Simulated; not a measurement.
## What HfGeO3 (built on the sites of a database entry of TiPbO3) distorts into

Aim: this structure of HfGeO3 (built on the sites of a database entry of TiPbO3) is to be tested for unstable modes, and one is followed downhill.

Program: an electronic-structure code. Level of theory: DFT PBEsol, scalar-relativistic, plane waves, PAW. Results are calculated unless marked as measured.

This is a report of a sequence of runs, with most program output left out.

The structure was built from a prototype and need not be the compound's stable phase.

## Step 1: Starting point

The structure is cubic, space group Pm-3m (No. 221). Conventional cell: a = 4.065 Å, b = 4.065 Å, c = 4.065 Å, α = 90.00°, β = 90.00°, γ = 90.00°. Hf has 6 O at 2.03 Å nearest. Nearest to Ge lie 12 O at 2.87 Å. O has 2 Hf at 2.03 Å nearest. Farther neighbours and most contacts between anions are not listed.

## Step 2: Response at finite wavevector

The cell comes from relaxations at this level that are not shown. Stability and thermal properties need the whole zone. Linear response on a 2×2×2 q mesh gives force constants as far as a supercell of that size would, and the tensors from the zone-centre run are typed in so that the long-range dipole term is interpolated apart.

input.yaml reads:

```yaml
crystal:
  lattice:
    - [4.0652779879, 0.0, 0.0]
    - [0.0, 4.0652779879, 0.0]
    - [0.0, 0.0, 4.0652779879]
  atoms:
    - { symbol: Hf, position: [0.5, 0.5, 0.5] }
    - { symbol: Ge, position: [0.0, 0.0, 0.0] }
    - { symbol: O, position: [0.0, 0.5, 0.5] }
    - { symbol: O, position: [0.5, 0.0, 0.5] }
    - { symbol: O, position: [0.5, 0.5, 0.0] }
kpoints:
  mp_grid: { grid: [6, 6, 6] }
hamiltonian:
  xc: pbesol
scf:
  occupations: { method: fixed }
output:
  eigenvalues: true
phonons:
  method: dfpt
  qmesh: [2, 2, 2]
  temperatures: { t_max: 1000, t_step: 50 }
  qpath:
    path:
      - [[0.0, 0.0, 0.0], [0.0, 0.5, 0.0], [0.5, 0.5, 0.0], [0.0, 0.0, 0.0], [0.5, 0.5, 0.5], [0.0, 0.5, 0.0]]
      - [[0.5, 0.5, 0.5], [0.5, 0.5, 0.0]]
    npoints: 10
  non_analytic_term:
    high_frequency_dielectric_tensor: [[8.3579, 0.0, 0.0], [0.0, 8.3579, 0.0], [0.0, 0.0, 8.3579]]
    born_effective_charges:
      - { species: Hf, tensor: [[5.5765, 0.0, 0.0], [0.0, 5.5765, 0.0], [0.0, 0.0, 5.5765]] }
      - { species: Ge, tensor: [[4.5159, 0.0, 0.0], [0.0, 4.5159, 0.0], [0.0, 0.0, 4.5159]] }
      - { species: O, tensor: [[-4.7441, 0.0, 0.0], [0.0, -2.6742, 0.0], [0.0, 0.0, -2.6742]] }
      - { species: O, tensor: [[-2.6742, 0.0, 0.0], [0.0, -4.7441, 0.0], [0.0, 0.0, -2.6742]] }
      - { species: O, tensor: [[-2.6742, 0.0, 0.0], [0.0, -2.6742, 0.0], [0.0, 0.0, -4.7441]] }
    source: "zone-centre run at this cell"
```

On the command line:

```console
> dft run input.yaml --threads 4 --pin off --max-ram 7168MiB --backend cpu --events-out ev --progress --plain --runs-dir out
```

It took 2 min on 4 threads of Arm Neoverse V1, shared host; peak memory 0.79 GiB; 7.8 min of CPU time.

This step gave:

```yaml
gap_on_the_k_mesh: 1.454 eV
volume_per_atom: 13.44 Å³
sum_rule_residual_before_enforcement: 8.19e-5 eV/Å²
lowest_frequency_on_the_path: -268.7 cm⁻¹
point_group: m-3m
highest_frequency_on_the_path_or_at_a_solved_wavevector: 900.2 cm⁻¹
highest_optical_mode_at_the_zone_centre_no_lo_to_term: 634.9 cm⁻¹
lowest_optical_zone_centre_mode: -235.4 cm⁻¹
lowest_mode_on_the_q_mesh_acoustic_modes_at_gamma_apart: -268.8 cm⁻¹
```

Frequencies (cm⁻¹) solved at each irreducible wavevector; negative means imaginary. Frequencies by wavevector, by row:

```
q in reciprocal lattice units  star  mode 1  mode 2  mode 3  mode 4  mode 13  mode 14  mode 15
                        0 0 0     1  -235.4  -235.4  -235.4  -156.2    634.9    634.9    634.9
                     0 0 -0.5     3  -167.7  -167.7  -139.8  -139.8    632.4    632.4    822.3
                  0 -0.5 -0.5     3  -268.8  -209.9  -209.9  -100.5      630    704.5    869.9
               -0.5 -0.5 -0.5     1  -265.6  -265.6  -265.6  -170.5    696.7    696.7    900.2
```

Interpolated from a 2×2×2 q mesh, rough between the solved points, with the LO-TO term (at Γ the limit along the path; where Γ stands inside the path, tables give the limit on arrival). Phonon branches along the path, in cm⁻¹:

```
    point  branch 1  branch 2  branch 3  branch 4  branch 12  branch 13  branch 14  branch 15
        Γ      -235      -235      -156      -156        280        635        635        726
  halfway      -210      -210      -141      -127        293        634        634        774
        X      -168      -168      -140      -140        307        632        632        822
  halfway      -230      -184      -181      -142        322        631        678        838
        M      -269      -210      -210      -100        329        630        704        870
  halfway      -230      -182      -182      -143        312        633        668        796
        Γ      -235      -235      -156      -156        280        635        635        726
  halfway      -216      -216      -201      -133        316        668        668        815
        R      -266      -266      -266      -170        301        697        697        900
  halfway      -227      -226      -191      -159        320        667        682        853
        X      -168      -168      -140      -140        307        632        632        822
jump to R      -266      -266      -266      -170        301        697        697        900
  halfway      -267      -227      -227      -150        315        671        701        880
        M      -269      -210      -210      -100        329        630        704        870
```

Symmetry leaves 4 wavevectors to solve. The lowest mode among them, the acoustic zeros apart, lies at q = (0, -0.5, -0.5) and is imaginary, 268.8i cm⁻¹, so the energy falls along it.

## Step 3: The mode frozen in, largest atomic shift 0 Å

The mode followed lies at q = (-0.5, -0.5, -0.5) with frequency 265.6i cm⁻¹ and is 3-fold degenerate, one of the unstable modes though not the softest. At small amplitude the distorted cell has space group no. 74 by a symmetry search on the positions. The undistorted cell that holds it gives the zero of energy on the same k mesh.

System of this step: HfGeO3 (built on the sites of a database entry of TiPbO3). The structure is cubic, space group Pm-3m (No. 221). Conventional cell: a = 4.065 Å, b = 4.065 Å, c = 4.065 Å, α = 90.00°, β = 90.00°, γ = 90.00°. Nearest to Hf lie 6 O at 2.03 Å. Ge has 12 O at 2.87 Å nearest. Nearest to O lie 2 Hf at 2.03 Å. Farther neighbours and most contacts between anions are not listed.

input.yaml reads:

```yaml
crystal:
  lattice:
    - [4.0652779879, 4.0652779879, 0.0]
    - [4.0652779879, 0.0, 4.0652779879]
    - [4.0652779879, 0.0, -4.0652779879]
  atoms:
    - { symbol: Hf, position: [0.5, 0.25, 0.75] }
    - { symbol: Hf, position: [0.5, 0.75, 0.25] }
    - { symbol: Ge, position: [0.0, 0.5, 0.5] }
    - { symbol: Ge, position: [0.0, 0.0, 0.0] }
    - { symbol: O, position: [0.5, 0.0, 0.5] }
    - { symbol: O, position: [0.5, 0.5, 0.0] }
    - { symbol: O, position: [0.0, 0.0, 0.5] }
    - { symbol: O, position: [0.0, 0.5, 0.0] }
    - { symbol: O, position: [0.5, 0.5, 0.5] }
    - { symbol: O, position: [0.5, 0.0, 0.0] }
kpoints:
  mp_grid: { grid: [6, 6, 6] }
hamiltonian:
  xc: pbesol
scf:
  occupations: { method: gaussian, width: 0.02 }
output:
  forces: true
  stress: true
  eigenvalues: true
```

It took 3.2 s on 4 threads; peak memory 0.6 GiB.

This step gave:

| Property | Result |
| --- | --- |
| pressure | -0.006522 GPa |
| energy from the undistorted cell | 0 meV/atom |

At this level the gap is 1.45 eV on the k-mesh of the self-consistent run, which can miss the band edges.

## Step 4: The mode frozen in, largest atomic shift 0.6 Å

The atoms are moved along the unstable eigenvector, the largest shift by 0.6 Å, with the cell fixed.

input.yaml reads:

```yaml
crystal:
  lattice:
    - [4.0652779879, 4.0652779879, 0.0]
    - [4.0652779879, 0.0, 4.0652779879]
    - [4.0652779879, 0.0, -4.0652779879]
  atoms:
    - { symbol: Hf, position: [0.5, 0.25, 0.75] }
    - { symbol: Hf, position: [0.5, 0.75, 0.25] }
    - { symbol: Ge, position: [0.0, 0.5, 0.5] }
    - { symbol: Ge, position: [0.0, 0.0, 0.0] }
    - { symbol: O, position: [0.5, 0.0521814338, 0.4478185662] }
    - { symbol: O, position: [0.5, 0.4478185662, 0.0521814338] }
    - { symbol: O, position: [0.0, 0.0521814338, 0.4478185662] }
    - { symbol: O, position: [0.0, 0.4478185662, 0.0521814338] }
    - { symbol: O, position: [0.3956371323, 0.6043628677, 0.6043628677] }
    - { symbol: O, position: [0.6043628677, -0.1043628677, -0.1043628677] }
kpoints:
  mp_grid: { grid: [6, 6, 6] }
hamiltonian:
  xc: pbesol
scf:
  occupations: { method: gaussian, width: 0.02 }
output:
  forces: true
  stress: true
  eigenvalues: true
```

Elapsed: 7.6 s, on 4 threads; peak memory 0.73 GiB.

Numbers from this step:

```
pressure                         : -7.978 GPa
gap on the k-mesh                : 1.549 eV
energy from the undistorted cell : -162.8 meV/atom
```

The energy, extrapolated to zero smearing, is -162.81 meV/atom against the undistorted cell.

The run ends at a pressure of -7.98 GPa, with forces up to 0.51 eV/Å.

## Step 5: Energy along the mode, all amplitudes (two of the runs are shown above)

An imaginary frequency means negative curvature, so the energy should fall and then rise again as anharmonic terms take over.

This step gave:

| Item | Value |
| --- | --- |
| depth at the lowest point sampled | 162.8 meV/atom |
| largest atomic shift at that point | 0.6 Å |

Energy from the parent against largest atomic shift:

```
largest atomic shift (Å)  energy from the parent (meV/atom)
                   0.000                                  0
                   0.040                              -1.32
                   0.080                              -5.24
                   0.140                              -15.7
                   0.220                              -36.8
                   0.320                              -71.0
                   0.450                               -119
                   0.600                               -163
```

Displacement at unit largest shift by atom:

```
atom   x (Å)   y (Å)   z (Å)   size
 Hf1   0.000   0.000   0.000  0.000
 Hf2   0.000   0.000   0.000  0.000
 Ge3   0.000   0.000   0.000  0.000
 Ge4   0.000   0.000   0.000  0.000
  O5   0.000   0.000   0.707  0.707
  O6   0.000   0.000  -0.707  0.707
  O7   0.000   0.000   0.707  0.707
  O8   0.000   0.000  -0.707  0.707
  O9   0.707  -0.707   0.000  1.000
 O10  -0.707   0.707   0.000  1.000
```

The lowest of the steps tried is the last one, at 0.6 Å, 163 meV/atom below the parent; the bottom of the well need not coincide with a step.

## Step 6: Relaxation from the frozen mode

Starting from the lowest point found, all atoms and the cell are let go, so that strain and other modes of the same symmetry can join in.

input.yaml: that of step 4 with these lines changed.

```diff
@@ -21,3 +21,3 @@
 scf:
-  occupations: { method: gaussian, width: 0.02 }
+  occupations: { method: fixed }
 output:
@@ -26 +26,10 @@
   eigenvalues: true
+  write_density: true
+  write_potential: true
+  elf: true
+  volumetric_format: npy
+relax:
+  adjacent_minimum: "off"
+  f_tol: 0.002
+  max_steps: 120
+  cell: { stress_tol: 0.03 }
```

Run time: 2.7 min. Hardware: 4 threads; peak memory 0.78 GiB; 11 min of CPU time.

Relaxation path:

```
step  energy less that of the first step (eV)  largest force component (eV/Å)  pressure (GPa)  volume (Å³)
   1                                   0.0000                          0.3615           -7.98       134.37
   2                                  -0.4574                          0.4268            3.81       124.44
   3                                  -0.5103                          0.2117            1.63       125.28
   4                                  -0.5416                          0.1769            0.21       125.99
   5                                  -0.6075                          0.4244           -0.88       126.90
   6                                  -0.6730                          0.4674           -0.39       128.96
   7                                  -0.7586                          0.2070           -2.59       130.94
   8                                  -0.7823                          0.0379           -0.68       130.23
   9                                  -0.7859                          0.0191           -0.04       129.96
  10                                  -0.7868                          0.0240           -0.04       129.85
  11                                  -0.7874                          0.0047            0.04       129.78
  12                                  -0.7873                          0.0001            0.00       129.81
 13*                                  -0.7831                          0.0010           -0.10       129.81
  14                                  -0.7842                          0.0074            0.04       129.74
  15                                  -0.7841                          0.0020            0.01       129.77
 16*                                  -0.7842                          0.0020            0.01       129.77
  17                                  -0.7841                          0.0011           -0.01       129.79
 18*                                  -0.7841                          0.0011           -0.01       129.79
```

Relaxation steps marked * repeat the geometry before them on a plane-wave basis chosen anew for their cell, so energy and pressure can jump there.

The run keeps the 8 symmetry operations that it works with, so distortions that break them were not tested.

```
conventional cell, symmetrised  before  after  change
                         a (Å)   5.749  5.536  -3.7 %
                         b (Å)   8.131  7.825  -3.8 %
                         c (Å)   5.749  5.993  +4.2 %
              volume (Å³/atom)   13.44  12.98  -3.4 %
```

The atoms that moved most (Å, as changes of fractional coordinates times the final cell):

```
atom      dx      dy      dz  length
 Ge3  -0.345   0.345   0.000   0.488
 Ge4   0.345  -0.345   0.000   0.488
  O5   0.000   0.000   0.160   0.160
  O6   0.000   0.000  -0.160   0.160
  O7   0.000   0.000   0.160   0.160
  O8   0.000   0.000  -0.160   0.160
  O9  -0.076   0.076   0.000   0.108
 O10   0.076  -0.076   0.000   0.108
```

The relaxed structure:

```xyz
10
Lattice="3.9143 3.9143 0.0000 4.0760 -0.1617 3.9123 4.0760 -0.1617 -3.9123" Properties=species:S:1:pos:R:3 pbc="T T T"
Hf    6.0332    1.7955   -1.9562
Hf    6.0332    1.7955    1.9562
Ge    3.7309    0.1834    0.0000
Ge    0.3451   -0.3451    0.0000
O     3.9952    1.8763   -1.3879
O     3.9952    1.8763    1.3879
O     2.0380   -0.0809   -1.3879
O     2.0380   -0.0809    1.3879
O     6.3993    1.4293    0.0000
O     1.5910    2.3233    0.0000
```

Numbers from this step:

```yaml
pressure: -0.006233 GPa
gap_on_the_k_mesh: 1.715 eV
volume_per_atom: 12.98 Å³
```

Electrostatic potential energy in the bc plane of the conventional cell at fractional x = 0.000, with atoms of Hf and Ge and O within 0.2 Å of it. With pseudopotentials it is smooth inside the atoms' cores, unlike the true potential.

Ten even steps from '_' (-30 eV) to '@' (16 eV), each cell a mean:
```
@@@@%%==..____::**@@@@@@@@@@%%++====##%%@@@@
@@@@%%==..____::**@@@@@@@@@@@@%%%%%%@@@@@@@@
@@@@%%**::..::==##@@@@@@@@@@@@@@@@@@@@@@@@@@
@@@@@@%%**++**##%%@@@@@@@@@@@@@@@@@@@@@@@@@@
##%%%%%%%%%%%%%%%%%%####%%@@@@%%##%%@@@@%%##
--++##%%@@@@@@@@%%**==--++##%%--__..**%%**==
__..++%%@@@@@@%%**::____..++##..____==**::__
..__--####++**%%++..__..__--##==..::**++..__
____--**::____++**..______--##%%%%%%%%**..__
..::**##..____++##==....::**%%@@@@@@@@##==..
++**%%@@**--==%%%%##**++**%%%%@@@@@@@@%%##**
%%%%@@@@@@@@@@@@@@@@%%%%%%%%%%%%##%%%%%%%%%%
@@@@@@@@@@@@@@@@@@@@@@@@@@%%##==----**%%@@@@
@@@@@@@@@@@@@@@@@@@@@@@@@@%%++..__..--##@@@@
@@@@@@%%##**##%%@@@@@@@@@@%%==______::**%%@@
@@@@%%**--::--++%%@@@@@@@@%%++::__..--##@@@@
```
Columns run along b (7.8 Å; values clipped at the 3rd and 97th percentile), rows up along c (6.0 Å), edges of the conventional cell, whose origin can differ from the input's. Atoms in or near the plane, at fractional coordinates: Hf at (0.50, 0.50), Hf at (0.00, 0.50), Ge at (0.25, 0.92), Ge at (0.75, 0.08), O at (0.75, 0.59), O at (0.25, 0.41).

ELF in the bc plane of the conventional cell at fractional x = 0.000, with atoms of Hf and Ge and O within 0.2 Å of it. It is the smooth field of the valence electrons, not physical close to the nuclei.

Ten even steps from '0' (0.02) to '9' (0.83), each cell a mean:
```
0135201442000477667620
0023100331000156666300
0012212321000001111000
0011222210000013432100
0000111100000158997300
5300111001453279899324
9831465216998369578369
9953899538999549897389
9945978837999426884279
8627967934786202331147
2117999831221000000001
0014677520000011111100
0000111100000122232110
0002343310000132013210
0036777751000341003310
0156545662001453125520
```
Columns run along b (7.8 Å), rows up along c (6.0 Å), edges of the conventional cell, whose origin can differ from the input's. Atoms in or near the plane, at fractional coordinates: Hf at (0.50, 0.50), Hf at (0.00, 0.50), Ge at (0.25, 0.92), Ge at (0.75, 0.08), O at (0.75, 0.59), O at (0.25, 0.41).

Valence density in the bc plane of the conventional cell at fractional x = 0.000, with atoms of Hf and Ge and O within 0.2 Å of it. It is the smooth field of the valence electrons, not physical close to the nuclei.

Values in e/Å³, 9 rows by 16 columns, each cell a mean:
```
 0  0  1 15 26  2  0  0  0  0  0  1  1  0  0  0
 0  0  0  2  4  1  0  0  0  0  0  0  0  0  0  0
 0  0  0  0  0  0  0  0  0  0  0  1  1  0  0  0
 9  2  0  0  0  0  1  6  9  2  1  5  6  2  1  6
25  6  1  3  3  1  3 19 25  6  1  2  2  1  3 19
 4  1  1  4  5  1  1  3  4  1  0  0  0  0  1  3
 0  0  0  0  1  0  0  0  0  0  0  0  0  0  0  0
 0  0  0  0  0  0  0  0  0  0  1  6 10  1  0  0
 0  0  0  1  2  0  0  0  0  0  1 12 21  2  0  0
```
Columns run along b (7.8 Å), rows up along c (6.0 Å), edges of the conventional cell, whose origin can differ from the input's. Atoms in or near the plane, at fractional coordinates: Hf at (0.50, 0.50), Hf at (0.00, 0.50), Ge at (0.25, 0.92), Ge at (0.75, 0.08), O at (0.75, 0.59), O at (0.25, 0.41).

The distorted start has space group Imma; the relaxation ends in Imma.

## Step 7: The phases reached

The phases reached along the modes that were followed are set side by side.

Energies are those of the first relaxation, on the mesh of the frozen mode; space group, volume and gap are those of the last relaxation. Phases, by row:

```
                   mode frozen in  space group  energy from parent (meV/atom)  volume (Å³/atom)  gap on mesh (eV)  lowest zone-centre optical mode (cm⁻¹)  largest shift (Å)
                           parent        Pm-3m                              0             13.44             1.454                                       –                  –
   q = (0, -0.5, -0.5), 269i cm⁻¹       P4/mbm                         -151.2              12.7             1.291                                       –              0.631
q = (-0.5, -0.5, -0.5), 266i cm⁻¹       I4/mcm                         -150.7              12.7             1.282                                       –              0.632
q = (-0.5, -0.5, -0.5), 266i cm⁻¹         R-3c                         -214.7             12.62             1.942                                       –                0.6
q = (-0.5, -0.5, -0.5), 266i cm⁻¹         Imma                         -241.2             12.98             1.715                                       –              0.568
```

## Step 8: What came out

* unstable mode of the parent: q = (-0.5, -0.5, -0.5), 266i cm⁻¹
* depth at the lowest point sampled: 163 meV/atom
* largest atomic shift at that point: 0.6 Å
* space group reached (within 0.01 Å): Imma
* energy gained over the parent (first relaxation, on the mesh of the frozen mode): 241 meV/atom
* volume per atom, phase reached: 13.0 Å³
* gap on the k-mesh, phase reached: 1.71 eV

**Reading.** Along this mode the structure falls into Imma, 241 meV/atom below the parent. At the parent's cell the well is 162.8 meV/atom deep on the steps tried, with its lowest point at a shift of 0.6 Å. That is the last step tried, so the steps alone don't bracket the bottom of the well. Relaxing atoms and cell changes the gain by +78.41 meV/atom against the lowest step (energies at zero smearing). The modes of the phase reached were not computed on this path. Of the 4 patterns followed to their end from this parent, this one reaches the lowest energy. Each path keeps the symmetry of its pattern, so a lower phase may lie along a pattern not tried. The q mesh stands for a supercell only 8.1 Å across, so branches between the solved wavevectors are rough. Spin-orbit coupling is left out, which can matter for the heavy elements here. The starting cell was built on a prototype and not taken from a measurement, so the phase need not exist.

[Logs are printed without paths, hosts, clocks, repeated set-up lines and the standing remarks that a program may print on its own settings, such as how far it seeks lower states.]

[Hosts, paths, dates, database ids (printed as entryN), source tags and the programs' standing remarks are cut or masked in the printed files.]
